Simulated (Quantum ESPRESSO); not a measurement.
Field gradients of Cs₂KSbI₆ from the PAW reconstruction of the field gradient on a scalar-relativistic PBE ground state (a modified build of Quantum ESPRESSO, JTH datasets), 20 Ha, k-mesh 3×3×3 through Γ:

```
CELL_PARAMETERS angstrom
      0.00000     6.41575     6.41575
      6.41575     0.00000     6.41575
      6.41575     6.41575     0.00000
ATOMIC_POSITIONS crystal
  K  0.50000 0.50000 0.50000
  Cs 0.75000 0.75000 0.75000
  Cs 0.25000 0.25000 0.25000
  Sb 0.00000 0.00000 0.00000
  I  0.76391 0.23609 0.23609
  I  0.23609 0.76391 0.76391
  I  0.23609 0.76391 0.23609
  I  0.76391 0.23609 0.76391
  I  0.23609 0.23609 0.76391
  I  0.76391 0.76391 0.23609
```
The geometry is a computed Materials Project entry, not a measured one. It is Cs2KSbI6 in Fm-3m; whether this form has been observed was not checked. Stability against distortions was not tested.

Vzz is the sum of three terms, each taken along its main axis: the smooth valence density, the ions (nucleus and frozen core) with the augmentation charges of all other spheres, and the all-electron minus smooth density in the atom's own sphere. The split hangs on the datasets.  Cores are frozen. I had no test against all-electron runs. Spin–orbit coupling is left out, a limit on I.

| site | smooth valence density | ions and other spheres | own sphere | Vzz (a.u.) |
|---|---|---|---|---|
| I (atoms 5, 6, 7, 8, 9, 10) | -0.078 | 0.119 | ? | ? |

**Question.** What belongs in the gaps?

**Answer.** 
- I (atoms 5, 6, 7, 8, 9, 10), own sphere: 3.941
- I (atoms 5, 6, 7, 8, 9, 10), Vzz (a.u.): 3.982
